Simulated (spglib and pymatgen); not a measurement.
This cell was written in a non-standard basis with a shifted origin.

```yaml
crystal:
  lattice:
    - [6.54834, 4.13038, 0.00000]
    - [6.54834, 0.00000, 7.40258]
    - [6.54834, 0.00000, 0.00000]
  atoms:
    - { symbol: Ge, position: [0.56633, 0.96346, 0.87112] }
    - { symbol: Ge, position: [0.06633, 0.19216, 0.58500] }
    - { symbol: Ge, position: [0.06633, 0.46346, 0.81370] }
    - { symbol: Ge, position: [0.56633, 0.69216, 0.64242] }
    - { symbol: Rh, position: [0.56633, 0.63962, 0.07236] }
    - { symbol: Rh, position: [0.56633, 0.01600, 0.19598] }
    - { symbol: Rh, position: [0.06633, 0.13962, 0.26014] }
    - { symbol: Rh, position: [0.06633, 0.51600, 0.38376] }
    - { symbol: Sc, position: [0.56633, 0.27291, 0.29523] }
    - { symbol: Sc, position: [0.06633, 0.88271, 0.16089] }
    - { symbol: Sc, position: [0.56633, 0.38271, 0.68543] }
    - { symbol: Sc, position: [0.06633, 0.77291, 0.77069] }
```

Task: What is the symmetry of this crystal? Give space group, standard cell and sites.

Result: Orthorhombic, point group mmm, Pearson symbol oP12; the primitive cell holds 12 atoms. Sites, in one of the equivalent choices of origin:

Space group Pnma (No. 62); a = 6.5483 Å, b = 4.1304 Å, c = 7.4026 Å, α = β = γ = 90.00°

| atom | site | symmetry | x | y | z |
|---|---|---|---|---|---|
| Sc | 4c | .m. | 0.0123 | 0.2500 | 0.3049 |
| Ge | 4c | .m. | 0.2213 | 0.7500 | 0.1143 |
| Rh | 4c | .m. | 0.1561 | 0.2500 | 0.9382 |

Coordinates from mp-1095247 of the Materials Project (computed, not measured). (spglib and pymatgen; tolerance 0.01 Å.)
